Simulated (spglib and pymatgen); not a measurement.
Mn2FeSbO6: a form to analyse

```yaml
crystal:
  lattice:
    - [5.31792, 0.00000, 0.00000]
    - [0.00000, 5.46627, 0.00000]
    - [-5.27066, 0.00000, 7.74454]
  atoms:
    - { symbol: Mn, position: [0.26398, 0.95042, 0.25295] }
    - { symbol: Mn, position: [0.73602, 0.04958, 0.74705] }
    - { symbol: Mn, position: [0.73602, 0.45042, 0.24705] }
    - { symbol: Mn, position: [0.26398, 0.54958, 0.75295] }
    - { symbol: Fe, position: [0.50000, 0.00000, 0.00000] }
    - { symbol: Fe, position: [0.50000, 0.50000, 0.50000] }
    - { symbol: Sb, position: [0.00000, 0.00000, 0.50000] }
    - { symbol: Sb, position: [0.00000, 0.50000, 0.00000] }
    - { symbol: O, position: [0.37027, 0.69053, 0.05900] }
    - { symbol: O, position: [0.62973, 0.30947, 0.94100] }
    - { symbol: O, position: [0.62973, 0.19053, 0.44100] }
    - { symbol: O, position: [0.37027, 0.80947, 0.55900] }
    - { symbol: O, position: [0.74826, 0.69416, 0.43378] }
    - { symbol: O, position: [0.25174, 0.30584, 0.56622] }
    - { symbol: O, position: [0.25174, 0.19416, 0.06622] }
    - { symbol: O, position: [0.74826, 0.80584, 0.93378] }
    - { symbol: O, position: [0.12747, 0.55559, 0.24595] }
    - { symbol: O, position: [0.87253, 0.44441, 0.75405] }
    - { symbol: O, position: [0.87253, 0.05559, 0.25405] }
    - { symbol: O, position: [0.12747, 0.94441, 0.74595] }
```

Q: Write the same structure as an XYZ file.

A: 
```xyz
20
Lattice="5.3179 0.0000 0.0000 0.0000 5.4663 0.0000 -5.2707 0.0000 7.7445" Properties=species:S:1:pos:R:3 pbc="T T T"
Mn     0.0706     5.1953     1.9590
Mn    -0.0233     0.2710     5.7856
Mn     2.6120     2.4621     1.9133
Mn    -2.5647     3.0042     5.8313
Fe     2.6590     0.0000     0.0000
Fe     0.0236     2.7331     3.8723
Sb    -2.6353     0.0000     3.8723
Sb     0.0000     2.7331     0.0000
O      1.6581     3.7746     0.4569
O     -1.6108     1.6916     7.2876
O      1.0245     1.0415     3.4153
O     -0.9772     4.4248     4.3292
O      1.6929     3.7945     3.3594
O     -1.6456     1.6718     4.3851
O      0.9897     1.0613     0.5128
O     -0.9424     4.4049     7.2317
O     -0.6184     3.0370     1.9048
O      0.6657     2.4293     5.8398
O      3.3010     0.3039     1.9675
O     -3.2538     5.1624     5.7770
```

Structure: Materials Project mp-1189105, relaxed with DFT. (spglib and pymatgen; tolerance 0.01 Å.)
